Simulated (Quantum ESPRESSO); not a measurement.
## Habitual settings against a tight run: TeO3 (P1, 8 atoms in the cell)

Self-consistent single point.

```xyz
8
Lattice="2.5846 -4.4742 0.0000 2.5846 4.4742 0.0000 -1.6380 0.0000 4.8021" Properties=species:S:1:pos:R:3 pbc="T T T"
Te     2.5792     2.9838    -0.0116
Te     2.5738    -2.9906    -0.0185
O     -0.0319     1.6978     3.7221
O      3.5670    -1.6765     1.0897
O      3.5497     1.6979     1.0866
O     -0.0402    -1.7160     3.7424
O      0.6345     0.0183     1.0766
O      2.9304    -0.0146     3.7189
```

Method: PBEsol, GBRV 1.5 ultrasoft (PBESOL) pseudopotentials (plane waves; Quantum ESPRESSO 7.5).

Base settings: ecutwfc = 40 Ry; ecutrho = 200 Ry; occupations = fixed; potentials = {Te: te_pbesol_v1.uspp.F.UPF, O: o_pbesol_v1.2.uspp.F.UPF}; K_POINTS = automatic 4 4 4 0 0 0; nbnd = 28; conv_thr = 1e-09 Ry.

Tight run (finer mesh or higher cutoff; not a proven limit): ecutwfc: 40 Ry → 56 Ry; ecutrho: 200 Ry → 280 Ry; conv_thr: 1e-09 Ry → 7.3e-11 Ry; K_POINTS: automatic 4 4 4 0 0 0 → automatic 6 6 6 0 0 0. It gave top of the valence band (on the code's own zero) 3.46 eV; gap on the k-point mesh 2.33 eV; pressure 17.70 GPa; largest force (vector length) 2.818 eV/Å.

Quick runs, as changes from the base:
- A: the base itself
- B: ecutwfc: 40 Ry → 24 Ry; ecutrho: 200 Ry → 120 Ry; occupations: fixed → smearing; nbnd: 28 → default; K_POINTS: automatic 4 4 4 0 0 0 → automatic 1 1 1 1 1 1; smearing: default → gaussian; degauss: default → 0.019992 Ry
- C: ecutwfc: 40 Ry → 20 Ry; ecutrho: 200 Ry → 100 Ry; occupations: fixed → smearing; nbnd: 28 → default; K_POINTS: automatic 4 4 4 0 0 0 → automatic 2 2 2 1 1 1; smearing: default → fermi-dirac; degauss: default → 0.0147 Ry
- D: ecutwfc: 40 Ry → 24 Ry; ecutrho: 200 Ry → 120 Ry; occupations: fixed → smearing; nbnd: 28 → default; conv_thr: 1e-09 Ry → 7.3e-05 Ry; pseudopotentials: {Te: te_pbesol_v1.uspp.F.UPF, O: o_pbesol_v1.2.uspp.F.UPF} → {Te: te_lda_v1.uspp.F.UPF, O: o_lda_v1.2.uspp.F.UPF}; K_POINTS: automatic 4 4 4 0 0 0 → automatic 3 3 3 0 0 0; smearing: default → marzari-vanderbilt; and 1 further keys [LDA (PZ)]
- E: ecutwfc: 40 Ry → 28 Ry; ecutrho: 200 Ry → 140 Ry

Dashes: gap of B, left out as unsure on this mesh or at this smearing; time of B, C, D, under 30 s; energy of D, another energy zero.

Gaps are read on each run's own mesh, which may miss the band edges.

† marks runs with another functional, U, potentials or spin treatment: their distance from the tight run is not a convergence error alone.

The count of work is k-points × plane waves × bands × iterations; it is no time. Core times come from one kind of shared machine and are given to one figure; runs under 30 s give none.

The starting cell comes from a database of computed structures (which also holds hypothetical and non-ambient phases and stackings), without a prior relaxation at this level. Its atoms were displaced at random from the sites of space group no. 12. Spin-orbit coupling is off. In the base run, with a pressure of about 18 GPa the cell is away from its equilibrium volume at this level. In the base run, forces exceed 1 eV/Å.

| run | energy less tight (meV/atom) | pressure less tight (GPa) | largest miss in a force vector (eV/Å) | gap on the mesh less tight (eV) | count of work / tight | core time / tight (rough) |
|---|---|---|---|---|---|---|
| A | 7.5 | 0.17 | 0.010 | 0.003 | 0.17 | 0.2 |
| B | 655.4 | -41.47 | 1.130 | – | 0.0021 | – |
| C | 2323.7 | -94.66 | 0.376 | 1.003 | 0.0059 | – |
| D† | – | -44.08 | 0.165 | -0.094 | 0.016 | – |
| E | 203.1 | -14.30 | 0.061 | -0.019 | 0.100 | 0.1 |

Among the runs at the tight run's level, the energy misses run from 7.5 to 2323.7 meV/atom.

Left out of this page: 1 run of the series outside the window shown, repeating another row's setting, or not comparable.
